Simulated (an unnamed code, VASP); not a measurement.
# YCoIBrCl2 (1T-CoBrI under 2H-YCl2, AA') in two plane-wave programs, part 2 of 2

One calculation is typed for both programs; each brings its own data sets and cutoff. How far apart do they land? The structure shown is the end of the unnamed-code relaxation below.

VASP 6.6.1 and the unnamed code.

So far: Starting point; the unnamed code: relaxation, PBE with D3(BJ).

### 3. VASP: single point, PBE with D3(BJ)

Level of this step: PBE with D3(BJ), spin-polarised from a ferromagnetic start; plane waves and PAW (I, Co, Br, Cl, Y_sv) (VASP).

The same cell, functional, mesh and smearing now go to VASP, with its own data sets and cutoff.

Lines of VASP's logs that name or quote its potential files are left out.

Contents of INCAR:

```
SYSTEM = YCoIBrCl2
PREC = Accurate
ENCUT = 400
EDIFF = 1E-06
NELM = 100
ISMEAR = -1
SIGMA = 0.05
LREAL = .FALSE.
ALGO = Normal
GGA = PE
IVDW = 12
NBANDS = 34
ISPIN = 2
MAGMOM = -0.01 0.98 0.03 0.03 0.03 0.32
LASPH = .TRUE.
LMAXMIX = 4
LORBIT = 11
LWAVE = .FALSE.
LCHARG = .FALSE.
KPAR = 2
ISIF = 0
LDIPOL = .TRUE.
IDIPOL = 3
DIPOL = 0.5 0.5 0.495
LVHAR = .TRUE.
```

Contents of POSCAR:

```
YCoIBrCl2
1.0
    3.7138407345      0.0000000000      0.0000000000
   -1.8569203672      3.2162804217      0.0000000000
    0.0000000000      0.0000000000     50.0109717379
I Co Br Cl Y
1 1 1 2 1
Direct
    0.6666666667      0.3333333333      0.4050217812
    0.0000000000      0.0000000000      0.4344180391
    0.3333333333      0.6666666667      0.4613671498
    0.0000000000      0.0000000000      0.5233668476
    0.0000000000      0.0000000000      0.5913411456
    0.3333333333      0.6666666667      0.5570052737
```

Contents of KPOINTS:

```
Automatic mesh
0
Gamma
12 12 1
0 0 0
```

PAW data sets: I, Co, Br, Cl and Y_sv (PBE family, release 64).

Run with:

```console
$ mpirun -np 2 vasp_std
```

Numbers of over 12 decimals in the logs are rounded to 6 here.

Output:

```text
[banner, memory and clock lines left out]
running    2 mpi-ranks, on    1 nodes
 distrk:  each k-point on    1 cores,    2 groups
 distr:  one band on    1 cores,    1 groups

 POSCAR found type information on POSCAR I CoBrClY
 POSCAR found :  5 types and       6 ions
 LDA part: xc-table for (Slater+PW92), standard interpolation
|                                                                             |
|           W    W    AA    RRRRR   N    N  II  N    N   GGGG   !!!           |
|           W    W   A  A   R    R  NN   N  II  NN   N  G    G  !!!           |
|           W    W  A    A  R    R  N N  N  II  N N  N  G       !!!           |
|           W WW W  AAAAAA  RRRRR   N  N N  II  N  N N  G  GGG   !            |
|           WW  WW  A    A  R   R   N   NN  II  N   NN  G    G                |
|           W    W  A    A  R    R  N    N  II  N    N   GGGG   !!!           |
|                                                                             |
|     One of the lattice vectors is very long (>50 A), but AMIN is rather     |
|     large. This can spoil convergence since charge sloshing might occur     |
|     along the long lattice vector. If problems with convergence are         |
|     observed, try to decrease AMIN to a smaller value (e.g. 0.01).          |
|     Note: This warning only applies if the self-consistency cycle is        |
|     used.                                                                   |
|                                                                             |

 POSCAR, INCAR and KPOINTS ok, starting setup
 FFT: planning ... GRIDC
 FFT: planning ... GRID_SOFT
 FFT: planning ... GRID
 WAVECAR not read
 entering main loop
       N       E                     dE             d eps       ncg     rms          rms(c)
DAV:   1     0.360190189375E+03    0.36019E+03   -0.15167E+04  2976   0.847E+02
DAV:   2     0.335696601795E+02   -0.32662E+03   -0.31172E+03  3556   0.231E+02
DAV:   3    -0.243986724888E+02   -0.57968E+02   -0.57062E+02  3634   0.884E+01
DAV:   4    -0.277186175156E+02   -0.33199E+01   -0.32987E+01  4368   0.230E+01
DAV:   5    -0.278069969470E+02   -0.88379E-01   -0.88040E-01  4030   0.300E+00    0.324E+01
DAV:   6    -0.473002876533E+02   -0.19493E+02   -0.39868E+01  3820   0.639E+01    0.347E+01
DAV:   7    -0.505820496179E+02   -0.32818E+01   -0.90053E+01  3822   0.106E+02    0.578E+01
DAV:   8    -0.343917156713E+02    0.16190E+02   -0.22898E+02  4058   0.403E+01    0.174E+01
DAV:   9    -0.470157737796E+02   -0.12624E+02   -0.35568E+01  3464   0.478E+01    0.235E+01
DAV:  10    -0.280462484225E+02    0.18970E+02   -0.61358E+01  3682   0.255E+01    0.972E+00
DAV:  11    -0.270868045928E+02    0.95944E+00   -0.30575E+00  3310   0.923E+00    0.930E+00
DAV:  12    -0.267874715668E+02    0.29933E+00   -0.25401E+00  3826   0.487E+00    0.118E+01
DAV:  13    -0.277842393237E+02   -0.99677E+00   -0.65692E-01  3592   0.554E+00    0.940E+00
DAV:  14    -0.274594113917E+02    0.32483E+00   -0.67574E-02  3498   0.152E+00    0.933E+00
[...]
DAV:  70    -0.264765650057E+02   -0.29771E-04   -0.80570E-07  2316   0.401E-03    0.254E-02
DAV:  71    -0.264765724052E+02   -0.73996E-05   -0.40517E-07  2254   0.608E-03    0.252E-02
DAV:  72    -0.264765924306E+02   -0.20025E-04   -0.60941E-07  2160   0.374E-03    0.263E-02
DAV:  73    -0.264766005395E+02   -0.81090E-05   -0.21626E-07  2302   0.527E-03    0.260E-02
DAV:  74    -0.264766070965E+02   -0.65569E-05   -0.18752E-07  2230   0.196E-03    0.259E-02
DAV:  75    -0.264766093973E+02   -0.23008E-05   -0.65835E-08  2192   0.180E-03    0.260E-02
DAV:  76    -0.264766076757E+02    0.17216E-05   -0.35625E-08  2120   0.113E-03    0.258E-02
DAV:  77    -0.264766068622E+02    0.81359E-06   -0.34927E-08  2102   0.847E-04
   1 F= -.27941074E+02 E0= -.27920120E+02  d E =-.419089E-01  mag=     0.9636
```

Parts of OUTCAR (step 3):

```text
ion  position               nearest neighbor table
   1  0.667  0.333  0.405-   2 2.60   2 2.60   2 2.60
   2  0.000  0.000  0.434-   3 2.53   3 2.53   3 2.53   1 2.60   1 2.60   1 2.60
   3  0.333  0.667  0.461-   2 2.53   2 2.53   2 2.53
   4  0.000  0.000  0.523-   6 2.73   6 2.73   6 2.73
   5  0.000  0.000  0.591-   6 2.75   6 2.75   6 2.75
   6  0.333  0.667  0.557-   4 2.73   4 2.73   4 2.73   5 2.75   5 2.75   5 2.75

  LATTYP: Found a hexagonal cell.
 ALAT       =     3.7138407345
 C/A-ratio  =    13.4661056607

 Subroutine GETGRP returns: Found  6 space group operations
 (whereof  6 operations were pure point group operations)

The static configuration has the point symmetry C_3v.

 Found     19 irreducible k-points:

   k-points           NKPTS =     19   k-points in BZ     NKDIM =     19   number of bands    NBANDS=     34

   dimension x,y,z NGX =    24 NGY =   24 NGZ =  336
   dimension x,y,z NGXF=    48 NGYF=   48 NGZF=  672

   ENCUT  =  400.0 eV  29.40 Ry    5.42 a.u.   6.06  6.06 81.56*2*pi/ulx,y,z

   NELECT =      48.0000    total number of electrons

 k-points in reciprocal lattice and weights: Automatic mesh
   0.00000000  0.00000000  0.00000000       0.007
   0.08333333 -0.00000000  0.00000000       0.042
   0.16666667 -0.00000000  0.00000000       0.042
   0.25000000 -0.00000000  0.00000000       0.042
   0.33333333 -0.00000000  0.00000000       0.042
   0.41666667 -0.00000000  0.00000000       0.042
   0.50000000 -0.00000000  0.00000000       0.021
   0.08333333  0.08333333  0.00000000       0.042
   0.16666667  0.08333333  0.00000000       0.083
[...]
0.33333333  0.25000000  0.00000000       0.083
   0.33333333  0.33333333  0.00000000       0.014

 dipolmoment           0.000000      0.000000     -0.004968 electrons x Angstroem

 average (electrostatic) potential at core
       1 -99.0213       2 -90.2068       3 -68.5540       4 -99.2491       5 -99.2617
       6 -43.4648

 E-fermi :  -1.8312

 spin component 1
 k-point     1 :       0.0000    0.0000    0.0000
  band No.  band energies     occupation
    ...
     19      -3.6860      1.00000
     20      -3.6860      1.00000
     21      -3.2132      1.00000
     22      -3.2132      1.00000
     23      -2.8909      1.00000
     24      -1.7210      0.09946
     25      -1.1635      0.00000
     26      -1.1635      0.00000
     27      -0.3762      0.00000
     28      -0.3095      0.00000
    ...

 k-point     2 :       0.0833   -0.0000    0.0000
  band No.  band energies     occupation
    ...
     19      -4.1958      1.00000
     20      -3.9197      1.00000
     21      -3.1447      1.00000
     22      -3.0406      1.00000
     23      -2.7795      1.00000
     24      -1.8139      0.41434
     25      -1.4244      0.00029
     26      -1.2258      0.00001
     27      -0.2919      0.00000
     28      -0.2350      0.00000
    ...

 k-point     3 :       0.1667   -0.0000    0.0000
  band No.  band energies     occupation
    ...
     20      -4.2981      1.00000
     21      -3.1572      1.00000
     22      -2.8474      1.00000
     23      -2.6599      1.00000
     24      -2.0714      0.99187
     25      -1.8255      0.47174
     26      -1.3482      0.00006
     27      -0.1321      0.00000
     28      -0.0027      0.00000
     29       0.4376      0.00000
    ...

 k-point     4 :       0.2500   -0.0000    0.0000
  band No.  band energies     occupation
    ...
     21      -3.2017      1.00000
     22      -2.7809      1.00000
     23      -2.6408      1.00000
     24      -2.3418      0.99996
     25      -1.9359      0.89040
     26      -1.4238      0.00029
     27       0.1618      0.00000
     28       0.3970      0.00000
     29       0.5145      0.00000
     30       1.2951      0.00000
    ...

 k-point     5 :       0.3333   -0.0000    0.0000
  band No.  band energies     occupation
    ...
     20      -4.7994      1.00000
     21      -3.2462      1.00000
     22      -2.8115      1.00000
     23      -2.6927      1.00000
     24      -2.5258      1.00000
     25      -1.7655      0.21189
     26      -1.4292      0.00032
     27       0.5450      0.00000
     28       0.6709      0.00000
     29       0.9353      0.00000
    ...

 k-point     6 :       0.4167   -0.0000    0.0000
  band No.  band energies     occupation
    ...
     20      -5.1428      1.00000
     21      -3.2783      1.00000
     22      -2.8617      1.00000
     23      -2.7702      1.00000
     24      -2.5963      1.00000
     25      -1.5634      0.00470
     26      -1.4088      0.00021
     27       0.7209      0.00000
     28       1.0409      0.00000
     29       1.3896      0.00000
    ...

 Edisp (eV)   -1.46447

  energy-cutoff  :      400.00
  volume of cell :      597.37
      direct lattice vectors                 reciprocal lattice vectors
     3.713840735  0.000000000  0.000000000     0.269263028  0.155459081  0.000000000
    -1.856920367  3.216280422  0.000000000     0.000000000  0.310918163  0.000000000
     0.000000000  0.000000000 50.010971738     0.000000000  0.000000000  0.019995612

 POSITION                                       TOTAL-FORCE (eV/Angst)
 -----------------------------------------------------------------------------------
      1.85692      1.07209     20.25553        -0.000000      0.000000      0.145299
      0.00000      0.00000     21.72567         0.000000     -0.000000      0.027513
     -0.00000      2.14419     23.07342         0.000000      0.000000     -0.177808
      0.00000      0.00000     26.17408         0.000000      0.000000     -0.056911
      0.00000      0.00000     29.57355         0.000000     -0.000000      0.008427
     -0.00000      2.14419     27.85638        -0.000000      0.000000      0.053480
 -----------------------------------------------------------------------------------
    total drift:                               -0.000001      0.000001      0.000681

  FREE ENERGIE OF THE ION-ELECTRON SYSTEM (eV)
  ---------------------------------------------------
  free  energy   TOTEN  =       -27.9410743907 eV

  energy  without entropy=      -27.8991654818  energy(sigma->0) =      -27.92011994

 vacuum level on the upper side and lower side of the slab         2.209         2.284

 total charge
# of ion       s       p       d       f       tot
--------------------------------------------------
    1        1.516   2.716   0.059   0.000   4.290
    2        0.320   0.350   7.393   0.000   8.062
    3        1.615   3.193   0.036   0.000   4.844
    4        1.600   3.544   0.000   0.000   5.144
    5        1.597   3.546   0.000   0.000   5.143
    6        2.143   6.313   1.014   0.059   9.529
--------------------------------------------------
tot          8.791  19.662   8.501   0.059  37.013

 magnetization (x)
# of ion       s       p       d       f       tot
--------------------------------------------------
    1        0.000   0.000   0.000   0.000   0.000
    2        0.000   0.000   0.002   0.000   0.002
    3        0.000   0.000   0.000   0.000   0.000
    4        0.000   0.008   0.000   0.000   0.009
    5        0.000   0.007   0.000   0.000   0.008
    6        0.017   0.083   0.453   0.006   0.559
--------------------------------------------------
tot          0.017   0.099   0.454   0.006   0.577

[... 6 further parts left out ...]
```

### 4. Differences

Known differences besides the potentials themselves: VASP starts from the moments at which the unnamed code ended; the unnamed code cuts the interaction across the vacuum, VASP repeats the sheet with a dipole correction; the data sets hold 66 valence electrons in the unnamed code (default PAW (the set named soft_2) files) and 48 in VASP; the cutoff is 420 eV in the unnamed code and 400 eV in VASP; site moments are counted in spheres of each program's own size. Total energies have different zeros and are not compared.

The two programs side by side:

```csv
quantity,unnamed code,VASP,difference
total moment (μB),2.00,0.96,+1.04
moment on Y6 (μB),0.32,0.56,-0.24
moment on Co2 (μB),0.98,0.00,+0.98
```

Forces (eV/Å; atoms numbered as in POSCAR):

```csv
atom,"unnamed code x, y, z","VASP x, y, z"
I1,"0.000, 0.000, 0.000","0.000, 0.000, 0.145"
Co2,"0.000, 0.000, 0.001","0.000, 0.000, 0.028"
Br3,"0.000, 0.000, 0.001","0.000, 0.000, -0.178"
Cl4,"0.000, 0.000, -0.002","0.000, 0.000, -0.057"
Cl5,"0.000, 0.000, -0.001","0.000, 0.000, 0.008"
Y6,"0.000, 0.000, 0.002","0.000, 0.000, 0.053"
```

The forces differ by 57 meV/Å r.m.s., where the r.m.s. force is 0.001 eV/Å in the unnamed code and 0.058 eV/Å in VASP: the cell lies near the minimum of the unnamed code, so a percentage would say little (all taken over all components). VASP's last cycles still show a density residual of 3e-03, so its state may not be settled. By their total or site moments the two runs ended in different magnetic states; the other differences may follow from that, so they don't measure the programs' precision.

### 5. What came out

| Quantity | Value |
| --- | --- |
| difference in total moment (single point, PBE with D3(BJ)) | 1.0 μB |
| r.m.s. force difference (single point, PBE with D3(BJ)) | 57 meV/Å |

The r.m.s. force difference is 57 meV/Å (single point, PBE with D3(BJ)), beyond the 12 meV/Å picked in this series as the mark of a large difference. The runs of the single point, PBE with D3(BJ) pair ended with unlike moments, so it says little about numerical agreement. By the marks of this series, far apart in the single point, PBE with D3(BJ) pair: the r.m.s. force difference, 57 meV/Å. What causes the difference of the single point, PBE with D3(BJ) pair stays open here. How closely two codes agree says nothing of how well the functional describes the real material.

[Lines on the potential files, build, host, timing and source positions are cut from VASP's logs without a mark.]

[Logs are printed without paths, hosts, clocks, repeated set-up lines and the standing remarks that a program may print on its own settings, such as how far it seeks lower states.]

[Hosts, paths, dates, database ids (printed as entryN), source tags and the programs' standing remarks are cut or masked in the printed files.]
